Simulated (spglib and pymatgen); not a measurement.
LiMnSbO4: a form to analyse

An unreduced description of a crystal follows.

```yaml
crystal:
  lattice:
    - [0.00000, 6.25913, 0.00000]
    - [-6.25913, 6.25913, -8.71824]
    - [0.00000, -6.25913, 8.71824]
  atoms:
    - { symbol: Li, position: [0.46848, 0.42611, 0.25511] }
    - { symbol: Li, position: [0.42968, 0.63731, 0.21631] }
    - { symbol: Li, position: [0.50728, 0.63731, 0.71631] }
    - { symbol: Li, position: [0.96848, 0.84851, 0.17751] }
    - { symbol: Mn, position: [0.84588, 0.38971, 0.84371] }
    - { symbol: Mn, position: [0.84108, 0.88491, 0.83891] }
    - { symbol: Mn, position: [0.09588, 0.88491, 0.58891] }
    - { symbol: Mn, position: [0.09108, 0.38971, 0.59371] }
    - { symbol: O, position: [0.20098, 0.60671, 0.43301] }
    - { symbol: O, position: [0.68518, 0.90211, 0.97841] }
    - { symbol: O, position: [0.25178, 0.90211, 0.48381] }
    - { symbol: O, position: [0.71538, 0.36441, 0.96101] }
    - { symbol: O, position: [0.21318, 0.15801, 0.00461] }
    - { symbol: O, position: [0.23058, 0.66791, 0.99421] }
    - { symbol: O, position: [0.72378, 0.15801, 0.96941] }
    - { symbol: O, position: [0.70638, 0.66791, 0.99961] }
    - { symbol: O, position: [0.22158, 0.36441, 0.42581] }
    - { symbol: O, position: [0.67798, 0.11661, 0.42801] }
    - { symbol: O, position: [0.25898, 0.11661, 0.46321] }
    - { symbol: O, position: [0.73598, 0.60671, 0.43841] }
    - { symbol: O, position: [0.25678, 0.91021, 0.00681] }
    - { symbol: O, position: [0.24638, 0.37251, 0.94881] }
    - { symbol: O, position: [0.69058, 0.37251, 0.45421] }
    - { symbol: O, position: [0.68018, 0.91021, 0.47161] }
    - { symbol: Sb, position: [0.45318, 0.13731, 0.71631] }
    - { symbol: Sb, position: [0.46848, 0.87201, 0.20101] }
    - { symbol: Sb, position: [0.96848, 0.40261, 0.23161] }
    - { symbol: Sb, position: [0.48378, 0.13731, 0.21631] }
```

### Question
What is the symmetry of this crystal? Give space group, standard cell and sites.

### Answer
Tetragonal, point group 422, Pearson symbol tP28; the primitive cell holds 28 atoms. Sites, in one of the equivalent choices of origin:

Space group P4₃22 (No. 95); a = b = 6.259 Å, c = 8.718 Å, α = β = γ = 90.00°

| atom | site | symmetry | x | y | z |
|---|---|---|---|---|---|
| Li | 4a | .2. | 0.0000 | 0.7888 | 0.0000 |
| Mn | 4c | ..2 | 0.2476 | 0.2476 | 0.1250 |
| Sb | 4b | .2. | 0.5000 | 0.2347 | 0.5000 |
| O | 8d | 1 | 0.2648 | 0.0306 | 0.4973 |
| O | 8d | 1 | 0.5207 | 0.2729 | 0.2676 |

Structure: Materials Project mp-755701, relaxed with DFT. Worked out with spglib and pymatgen to 0.01 Å.
